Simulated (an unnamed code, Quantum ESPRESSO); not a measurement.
# Band offsets of the AlAs/ZnSe(110) superlattice, 5 + 5 layers, a = 5.62 Å, part 4 of 7

Wanted: the band alignment of the AlAs/ZnSe(110) superlattice, 5 + 5 layers, a = 5.62 Å.

Quantum ESPRESSO 7.5; plane-wave DFT, LDA, GBRV ultrasoft pseudopotentials; cross-check by the unnamed code with PAW datasets.

So far. Step 3 (Self-consistent run of bulk AlAs): The run needed 7 iterations to bring the estimated error under 1e-07 Ry.

## 8. Bands along a path of bulk ZnSe

Contents of b.bands.in:

```
&control
  prefix = 'b.bands'
  outdir = './out'
  pseudo_dir = './pseudo'
  calculation = 'bands'
/
&system
  ibrav = 0
  nat = 4
  ntyp = 2
  ecutwfc = 40
  ecutrho = 200
  occupations = 'smearing'
  smearing = 'fd'
  degauss = 0.002
  nbnd = 34
/
&electrons
  conv_thr = 1e-07
  mixing_beta = 0.5
  electron_maxstep = 120
/
ATOMIC_SPECIES
  Zn  65.3800  zn_lda_v1.uspp.F.UPF
  Se  78.9710  se_lda_v1.uspp.F.UPF
CELL_PARAMETERS angstrom
  5.62000000000000 0.00000000000000 0.00000000000000
  0.00000000000000 3.97394011026840 0.00000000000000
  0.00000000000000 0.00000000000000 3.97394011026840
ATOMIC_POSITIONS crystal
  Zn  0.000000000000 0.000000000000 0.000000000000
  Se  0.250000000000 0.500000000000 0.000000000000
  Zn  0.500000000000 0.500000000000 0.500000000000
  Se  0.750000000000 0.000000000000 0.500000000000
K_POINTS crystal_b
6
  0.0000000000 0.0000000000 0.0000000000 20
  1.0000000000 0.0000000000 0.0000000000 1
  0.0000000000 0.0000000000 0.0000000000 20
  0.5000000000 0.0000000000 0.5000000000 1
  0.0000000000 0.0000000000 0.0000000000 20
  0.0000000000 0.5000000000 0.5000000000 1
```

The run is started by

```sh
$ cp -r out/b.save out/b.bands.save
$ cp out/b.xml out/b.bands.xml
$ OMP_NUM_THREADS=1 mpirun -n 4 pw.x -nk 4 -in b.bands.in > b.bands.out
```

Output:

```text
[banner, memory and clock lines left out]
Program PWSCF v.7.5 starts

          URL

     Atomic positions and unit cell read from directory:
     ./out/b.bands.save/

     Found identity + (  0.5000 -0.5000 -0.5000) symmetry
     This is a supercell, fractional translations are disabled
     Message from routine setup:
     using ibrav=0 with symmetry is DISCOURAGED, use correct ibrav instead

     G-vector sticks info

     bravais-lattice index     =            0
     lattice parameter (alat)  =      10.6203  a.u.
     unit-cell volume          =     598.9293 (a.u.)^3
     number of atoms/cell      =            4
     number of atomic types    =            2
     number of electrons       =        52.00
     number of Kohn-Sham states=           34
     kinetic-energy cutoff     =      40.0000  Ry
     charge density cutoff     =     200.0000  Ry
     Exchange-correlation= SLA  PZ   NOGX NOGC
                           (   1   1   0   0   0   0   0)

     celldm(1)=  10.620261  celldm(2)=   0.000000  celldm(3)=   0.000000
     celldm(4)=   0.000000  celldm(5)=   0.000000  celldm(6)=   0.000000

     crystal axes: (cart. coord. in units of alat)
               a(1) = (   1.000000   0.000000   0.000000 )
               a(2) = (   0.000000   0.707107   0.000000 )
               a(3) = (   0.000000   0.000000   0.707107 )

     reciprocal axes: (cart. coord. in units 2 pi/alat)
               b(1) = (  1.000000  0.000000  0.000000 )
               b(2) = (  0.000000  1.414214  0.000000 )
               b(3) = (  0.000000  0.000000  1.414214 )

     PseudoPot. # 1 for Zn read from file:
     ./pseudo/zn_lda_v1.uspp.F.UPF
     Pseudo is Ultrasoft, Zval = 20.0
     Generated by new atomic code, or converted to UPF format
     Using radial grid of  943 points,  6 beta functions with:
                l(1) =   0
                l(2) =   0
                l(3) =   1
                l(4) =   1
                l(5) =   2
                l(6) =   2
     Q(r) pseudized with  8 coefficients,  rinner =    1.100   1.100   1.100
                                                       1.100   1.100

     PseudoPot. # 2 for Se read from file:
     ./pseudo/se_lda_v1.uspp.F.UPF
     Pseudo is Ultrasoft + core correction, Zval =  6.0
     Generated by new atomic code, or converted to UPF format
     Using radial grid of  877 points,  6 beta functions with:
                l(1) =   0
                l(2) =   0
                l(3) =   1
                l(4) =   1
                l(5) =   2
                l(6) =   2
     Q(r) pseudized with  8 coefficients,  rinner =    1.300   1.300   1.300
                                                       1.300   1.300

     atomic species   valence    mass     pseudopotential
     Zn               20.00    65.38000     Zn( 1.00)
     Se                6.00    78.97100     Se( 1.00)

      8 Sym. Ops. (no inversion) found

   Cartesian axes

     site n.     atom                  positions (alat units)
         1        Zn     tau(   1) = (   0.0000000   0.0000000   0.0000000  )
         2        Se     tau(   2) = (   0.2500000   0.3535534   0.0000000  )
         3        Zn     tau(   3) = (   0.5000000   0.3535534   0.3535534  )
         4        Se     tau(   4) = (   0.7500000   0.0000000   0.3535534  )

     number of k points=    63  Fermi-Dirac smearing, width (Ry)=  0.0020
                       cart. coord. in units 2pi/alat
        k(    1) = (   0.0000000   0.0000000   0.0000000), wk =   0.0317460
        k(    2) = (   0.0500000   0.0000000   0.0000000), wk =   0.0317460
        k(    3) = (   0.1000000   0.0000000   0.0000000), wk =   0.0317460
        k(    4) = (   0.1500000   0.0000000   0.0000000), wk =   0.0317460
        k(    5) = (   0.2000000   0.0000000   0.0000000), wk =   0.0317460
        k(    6) = (   0.2500000   0.0000000   0.0000000), wk =   0.0317460
        k(    7) = (   0.3000000   0.0000000   0.0000000), wk =   0.0317460
        k(    8) = (   0.3500000   0.0000000   0.0000000), wk =   0.0317460
        k(    9) = (   0.4000000   0.0000000   0.0000000), wk =   0.0317460
        k(   10) = (   0.4500000   0.0000000   0.0000000), wk =   0.0317460
        k(   11) = (   0.5000000   0.0000000   0.0000000), wk =   0.0317460
        k(   12) = (   0.5500000   0.0000000   0.0000000), wk =   0.0317460
        k(   13) = (   0.6000000   0.0000000   0.0000000), wk =   0.0317460
        k(   14) = (   0.6500000   0.0000000   0.0000000), wk =   0.0317460
        k(   15) = (   0.7000000   0.0000000   0.0000000), wk =   0.0317460
        k(   16) = (   0.7500000   0.0000000   0.0000000), wk =   0.0317460
        k(   17) = (   0.8000000   0.0000000   0.0000000), wk =   0.0317460
        k(   18) = (   0.8500000   0.0000000   0.0000000), wk =   0.0317460
        k(   19) = (   0.9000000   0.0000000   0.0000000), wk =   0.0317460
        k(   20) = (   0.9500000   0.0000000   0.0000000), wk =   0.0317460
        k(   21) = (   1.0000000   0.0000000   0.0000000), wk =   0.0317460
        k(   22) = (   0.0000000   0.0000000   0.0000000), wk =   0.0317460
        k(   23) = (   0.0250000   0.0000000   0.0353553), wk =   0.0317460
        k(   24) = (   0.0500000   0.0000000   0.0707107), wk =   0.0317460
        k(   25) = (   0.0750000   0.0000000   0.1060660), wk =   0.0317460
        k(   26) = (   0.1000000   0.0000000   0.1414214), wk =   0.0317460
        k(   27) = (   0.1250000   0.0000000   0.1767767), wk =   0.0317460
        k(   28) = (   0.1500000   0.0000000   0.2121320), wk =   0.0317460
        k(   29) = (   0.1750000   0.0000000   0.2474874), wk =   0.0317460
        k(   30) = (   0.2000000   0.0000000   0.2828427), wk =   0.0317460
        k(   31) = (   0.2250000   0.0000000   0.3181981), wk =   0.0317460
        k(   32) = (   0.2500000   0.0000000   0.3535534), wk =   0.0317460
        k(   33) = (   0.2750000   0.0000000   0.3889087), wk =   0.0317460
        k(   34) = (   0.3000000   0.0000000   0.4242641), wk =   0.0317460
        k(   35) = (   0.3250000   0.0000000   0.4596194), wk =   0.0317460
        k(   36) = (   0.3500000   0.0000000   0.4949747), wk =   0.0317460
        k(   37) = (   0.3750000   0.0000000   0.5303301), wk =   0.0317460
        k(   38) = (   0.4000000   0.0000000   0.5656854), wk =   0.0317460
        k(   39) = (   0.4250000   0.0000000   0.6010408), wk =   0.0317460
        k(   40) = (   0.4500000   0.0000000   0.6363961), wk =   0.0317460
        k(   41) = (   0.4750000   0.0000000   0.6717514), wk =   0.0317460
        k(   42) = (   0.5000000   0.0000000   0.7071068), wk =   0.0317460
        k(   43) = (   0.0000000   0.0000000   0.0000000), wk =   0.0317460
[...]
14.7804  14.7805

          k = 0.0000 0.0000 0.0000 (  2541 PWs)   bands (ev):

  -118.1454-118.1447 -72.7772 -72.7771 -72.7771 -72.7764 -72.7763 -72.7763
    -7.1201  -5.9979  -0.3746  -0.3746  -0.3746  -0.3555  -0.1100  -0.1100
     0.0117   0.0117   0.0630   0.1972   1.4283   4.0730   4.0730   6.3730
     6.3731   6.3731   7.4983   9.1237   9.6883  12.0696  12.0696  12.0696
    16.0952  17.0529

          k = 0.0000 0.0354 0.0354 (  2537 PWs)   bands (ev):

  -118.1454-118.1447 -72.7772 -72.7771 -72.7771 -72.7764 -72.7763 -72.7763
    -7.1142  -5.9977  -0.3751  -0.3733  -0.3733  -0.3530  -0.1117  -0.1094
     0.0112   0.0120   0.0622   0.2007   1.4296   4.0566   4.0583   6.2502
     6.3522   6.3523   7.6273   9.1646   9.7272  12.0272  12.1001  12.1001
    16.1578  16.9604

          k = 0.0000 0.0707 0.0707 (  2543 PWs)   bands (ev):

  -118.1454-118.1447 -72.7772 -72.7771 -72.7771 -72.7764 -72.7763 -72.7763
    -7.0968  -5.9973  -0.3767  -0.3695  -0.3695  -0.3457  -0.1162  -0.1075
     0.0095   0.0130   0.0599   0.2109   1.4331   4.0098   4.0164   5.9760
     6.2914   6.2916   7.9191   9.2850   9.8414  11.9078  12.1898  12.1898
    16.3329  16.7284

          k = 0.0000 0.1061 0.1061 (  2567 PWs)   bands (ev):

  -118.1454-118.1447 -72.7772 -72.7771 -72.7771 -72.7764 -72.7763 -72.7763
    -7.0681  -5.9967  -0.3791  -0.3632  -0.3632  -0.3344  -0.1229  -0.1042
     0.0069   0.0145   0.0560   0.2263   1.4389   3.9383   3.9530   5.6510
     6.1950   6.1951   8.2708   9.4790  10.0246  11.7303  12.3345  12.3345
    16.4096  16.5266

          k = 0.0000 0.1414 0.1414 (  2567 PWs)   bands (ev):

  -118.1454-118.1447 -72.7772 -72.7771 -72.7771 -72.7764 -72.7764 -72.7763
    -7.0284  -5.9960  -0.3821  -0.3545  -0.3545  -0.3202  -0.1306  -0.0991
     0.0034   0.0166   0.0504   0.2453   1.4466   3.8505   3.8760   5.3120
     6.0690   6.0691   8.6415   9.7383  10.2675  11.5156  12.5280  12.5280
    16.0321  16.1258

          k = 0.0000 0.1768 0.1768 (  2581 PWs)   bands (ev):

  -118.1454-118.1447 -72.7772 -72.7771 -72.7771 -72.7764 -72.7764 -72.7764
    -6.9784  -5.9951  -0.3856  -0.3435  -0.3434  -0.3045  -0.1384  -0.0919
    -0.0008   0.0192   0.0430   0.2660   1.4556   3.7558   3.7940   4.9719
     5.9204   5.9205   9.0115  10.0530  10.5586  11.2811  12.7634  12.7634
    15.5420  15.6163

          k = 0.0000 0.2121 0.2121 (  2579 PWs)   bands (ev):

  -118.1454-118.1447 -72.7772 -72.7771 -72.7771 -72.7764 -72.7764 -72.7764
    -6.9190  -5.9943  -0.3889  -0.3302  -0.3302  -0.2891  -0.1456  -0.0823
    -0.0053   0.0223   0.0335   0.2863   1.4654   3.6634   3.7151   4.6360
     5.7559   5.7561   9.3660  10.4123  10.8843  11.0397  13.0341  13.0341
    14.9542  15.1818

          k = 0.0000 0.2475 0.2475 (  2571 PWs)   bands (ev):

  -118.1454-118.1447 -72.7772 -72.7771 -72.7771 -72.7764 -72.7764 -72.7764
    -6.8509  -5.9935  -0.3919  -0.3148  -0.3148  -0.2755  -0.1517  -0.0702
    -0.0098   0.0220   0.0257   0.3045   1.4749   3.5817   3.6461   4.3069
     5.5818   5.5819   9.6887  10.8000  10.8028  11.2266  13.3340  13.3341
    14.3829  14.7509

          k = 0.0000 0.2828 0.2828 (  2569 PWs)   bands (ev):

  -118.1454-118.1447 -72.7772 -72.7771 -72.7771 -72.7764 -72.7764 -72.7764
    -6.7756  -5.9929  -0.3939  -0.2977  -0.2977  -0.2650  -0.1563  -0.0557
    -0.0137   0.0086   0.0294   0.3189   1.4829   3.5176   3.5928   3.9858
     5.4033   5.4034   9.9608  10.5682  11.2019  11.5568  13.6581  13.6581
    13.8535  14.3554

          k = 0.0000 0.3182 0.3182 (  2559 PWs)   bands (ev):

  -118.1454-118.1447 -72.7772 -72.7771 -72.7771 -72.7764 -72.7764 -72.7764
    -6.6943  -5.9925  -0.3947  -0.2790  -0.2790  -0.2585  -0.1591  -0.0397
    -0.0164  -0.0065   0.0333   0.3281   1.4883   3.4769   3.5591   3.6739
     5.2251   5.2252  10.1625  10.3484  11.5554  11.8209  13.4215  14.0019
    14.0020  14.0513

          k = 0.0000 0.3536 0.3536 (  2555 PWs)   bands (ev):

  -118.1454-118.1447 -72.7772 -72.7771 -72.7771 -72.7764 -72.7764 -72.7764
    -6.6088  -5.9924  -0.3940  -0.2591  -0.2590  -0.2563  -0.1600  -0.0245
    -0.0213  -0.0171   0.0373   0.3313   1.4902   3.3720   3.4629   3.5476
     5.0509   5.0510  10.1421  10.2813  11.7193  11.9288  13.2315  13.9300
    14.3620  14.3621

          k = 0.0000 0.3889 0.3889 (  2543 PWs)   bands (ev):

  -118.1454-118.1447 -72.7772 -72.7772 -72.7771 -72.7764 -72.7764 -72.7764
    -6.5209  -5.9925  -0.3915  -0.2585  -0.2383  -0.2383  -0.1591  -0.0397
    -0.0147  -0.0065   0.0413   0.3281   1.4883   3.0811   3.4769   3.5591
     4.8841   4.8842   9.9534  10.3148  11.5555  11.8209  13.4215  14.0513
    14.6233  14.7352

          k = 0.0000 0.4243 0.4243 (  2557 PWs)   bands (ev):

  -118.1454-118.1447 -72.7772 -72.7772 -72.7771 -72.7764 -72.7764 -72.7764
    -6.4327  -5.9929  -0.3875  -0.2650  -0.2173  -0.2173  -0.1562  -0.0557
    -0.0079   0.0086   0.0453   0.3189   1.4829   2.8026   3.5176   3.5928
     4.7275   4.7276   9.7823  10.2797  11.2019  11.5567  13.8535  14.3555
    14.8317  15.1187

          k = 0.0000 0.4596 0.4596 (  2543 PWs)   bands (ev):

  -118.1454-118.1447 -72.7772 -72.7772 -72.7771 -72.7764 -72.7764 -72.7764
    -6.3465  -5.9935  -0.3821  -0.2755  -0.1965  -0.1965  -0.1517  -0.0702
     0.0046   0.0220   0.0490   0.3045   1.4749   2.5381   3.5816   3.6461
     4.5835   4.5836   9.6298  10.1992  10.8028  11.2266  14.3829  14.7509
    15.1197  15.5093

          k = 0.0000 0.4950 0.4950 (  2546 PWs)   bands (ev):

  -118.1454-118.1447 -72.7772 -72.7772 -72.7771 -72.7764 -72.7764 -72.7764
    -6.2647  -5.9943  -0.3761  -0.2891  -0.1766  -0.1766  -0.1456  -0.0823
     0.0239   0.0335   0.0524   0.2863   1.4655   2.2902   3.6634   3.7151
     4.4541   4.4542   9.4967  10.0960  10.4123  10.8843  14.9542  15.1818
    15.4586  15.9033

          k = 0.0000 0.5303 0.5303 (  2556 PWs)   bands (ev):

  -118.1454-118.1447 -72.7772 -72.7772 -72.7771 -72.7764 -72.7764 -72.7764
    -6.1899  -5.9951  -0.3701  -0.3045  -0.1581  -0.1581  -0.1384  -0.0919
     0.0429   0.0507   0.0555   0.2660   1.4557   2.0619   3.7558   3.7940
     4.3413   4.3414   9.3834   9.9881  10.0530  10.5586  15.5420  15.6163
    15.8218  16.2953

          k = 0.0000 0.5657 0.5657 (  2570 PWs)   bands (ev):

  -118.1454-118.1447 -72.7772 -72.7772 -72.7771 -72.7764 -72.7764 -72.7764
    -6.1245  -5.9960  -0.3649  -0.3202  -0.1419  -0.1419  -0.1306  -0.0991
     0.0504   0.0581   0.0844   0.2453   1.4466   1.8577   3.8504   3.8760
     4.2466   4.2467   9.2902   9.7383   9.8879  10.2675  16.0322  16.1258
    16.1841  16.6764

          k = 0.0000 0.6010 0.6010 (  2554 PWs)   bands (ev):

  -118.1454-118.1447 -72.7772 -72.7772 -72.7771 -72.7764 -72.7764 -72.7764
    -6.0708  -5.9967  -0.3607  -0.3344  -0.1284  -0.1284  -0.1228  -0.1042
     0.0560   0.0602   0.1223   0.2263   1.4389   1.6835   3.9382   3.9530
     4.1715   4.1716   9.2176   9.4791   9.8036  10.0246  16.4097  16.5197
    16.6792  17.0321

          k = 0.0000 0.6364 0.6364 (  2554 PWs)   bands (ev):

  -118.1454-118.1447 -72.7772 -72.7772 -72.7771 -72.7764 -72.7764 -72.7764
    -6.0308  -5.9973  -0.3577  -0.3457  -0.1184  -0.1184  -0.1162  -0.1075
     0.0599   0.0617   0.1590   0.2109   1.4332   1.5473   4.0097   4.0164
     4.1170   4.1171   9.1655   9.2850   9.7405   9.8414  16.7285  16.7982
    17.1607  17.3373

          k = 0.0000 0.6718 0.6718 (  2568 PWs)   bands (ev):

  -118.1454-118.1447 -72.7772 -72.7772 -72.7771 -72.7764 -72.7764 -72.7764
    -6.0062  -5.9977  -0.3560  -0.3529  -0.1123  -0.1121  -0.1115  -0.1094
     0.0622   0.0627   0.1867   0.2007   1.4296   1.4592   4.0565   4.0583
     4.0840   4.0841   9.1342   9.1646   9.7015   9.7272  16.9605  16.9861
    17.5045  17.5527

          k = 0.0000 0.7071 0.7071 (  2596 PWs)   bands (ev):

  -118.1454-118.1447 -72.7772 -72.7772 -72.7771 -72.7764 -72.7764 -72.7764
    -5.9979  -5.9979  -0.3556  -0.3553  -0.1103  -0.1100  -0.1100  -0.1097
     0.0628   0.0631   0.1972   0.1972   1.4284   1.4284   4.0729   4.0729
     4.0730   4.0730   9.1238   9.1238   9.6883   9.6883  17.0530  17.0530
    17.6322  17.6322

     XML data file, pseudopotentials, collected wavefunctions

```

This step gave:

| Item | Value |
| --- | --- |
| valence top, on the run's zero | 6.373 eV |
| conduction bottom, on the run's zero | 7.498 eV |
| gap by band count | 1.125 eV |

Band numbers count within the set of bands kept for display; the cell holds two formula units, so the X point along 001 folds onto the zone centre. The electronic bands at the labelled points (eV, zero at the Fermi level, which the smearing puts inside the gap; v1 is the highest filled band, c1 the lowest empty one):

```tsv
point	v4	v3	v2	v1	c1	c2	c3	c4
L	-1.53	-1.53	-1.53	-1.53	1.78	1.78	5.68	5.68
halfway	-3.19	-2.29	-1.12	-1.12	2.00	2.98	4.91	5.74
Γ	-2.91	-0.61	-0.61	-0.61	0.51	2.14	2.70	5.08
halfway	-3.52	-3.44	-1.93	-1.93	3.16	3.30	4.73	4.94
X	-2.91	-2.91	-2.91	-2.91	2.14	2.14	2.70	2.70
```

## 9. Potential by pp.x of bulk ZnSe

Contents of b.pot.in:

```
&inputpp
  prefix = 'b'
  outdir = './out'
  filplot = 'b.pot.dat'
  plot_num = 11
/
```

The run is started by

```sh
$ OMP_NUM_THREADS=1 mpirun -n 4 pp.x -in b.pot.in > b.pot.out
```

## 10. Macroscopic average of bulk ZnSe

Contents of b.avg.in:

```
1
b.pot.dat
1.0
40
3
7.5096584441
```

The run is started by

```sh
$ OMP_NUM_THREADS=1 average.x < b.avg.in > b.avg.out
```

Numbers from this step:

* average.x's running mean over the crystal, on the run's own zero: 2.859 eV
* mean potential by an exact Fourier window over the crystal, on the run's own zero: 2.859 eV

[end of part 4 of 7]

[Logs are printed without paths, hosts, clocks, repeated set-up lines and the standing remarks that a program may print on its own settings, such as how far it seeks lower states.]

[Hosts, paths, dates, database ids (printed as entryN), source tags and the programs' standing remarks are cut or masked in the printed files.]

[Maps of the electrostatic potential energy from the unnamed code leave out the sawtooth potential of an applied field or a dipole correction, so their vacuum need not be flat; planar profiles and work functions include it.]
